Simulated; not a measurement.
Input file for the program: R-BHLYP/def2-TZVPPD on AsH3 (SMILES [AsH3]). Files ending in .json are basis or fitting sets from the Basis Set Exchange.

Input for the program:
```yaml
crystal:
  periodic: [false, false, false]
  atoms:
    - {symbol: As, position_ang: [-0.33782335, -0.14148633, -0.37311706]}
    - {symbol: H, position_ang: [0.04429564, 0.01413480, -1.84203338]}
    - {symbol: H, position_ang: [0.72880487, -1.20703605, -0.14915932]}
    - {symbol: H, position_ang: [0.60853676, 0.97518613, 0.05119282]}
basis:
  gaussian:
    orbitals: def2-TZVPPD.json
hamiltonian:
  xc: {name: BHLYP}
scf: {lower_state_search: off}
```

It printed:

```
Functional definition: BHLYP
[...]
these checks for a lower state are left out or cut short: stability, starts, cluster_reference, orbital_swaps, neighbouring_geometries, increment
integrals: 0.02 GiB planned
643 factors; their error is unknown
mean field: 0.28 GiB planned
mean field evaluation 1: about -60888.7561 eV, gradient 7.7e0 eV
mean field evaluation 2: about -60888.8779 eV, gradient 2.9e0 eV
mean field evaluation 4: about -60888.8900 eV, gradient 2.7e-1 eV
mean field evaluation 8: about -60889.3768 eV, gradient 4.8e-3 eV
mean field -60889.37683714 eV, -2237.6433264629 hartree, gradient 4.9e-6 eV, S^2 0.000000; 0 other end points of the search recorded, 0 dependent functions left out
reference -60889.37697108 eV, -2237.6433313851 hartree; 18, 18 occupied and 87, 87 virtual orbitals, 643 factors
Total energy: -60889.37697108 eV, -2237.6433313851 hartree
Checks for a lower state left out: stability, starts, cluster_reference, orbital_swaps, neighbouring_geometries, increment
```

The run converged.

Cost: very roughly 0.5 core-seconds.
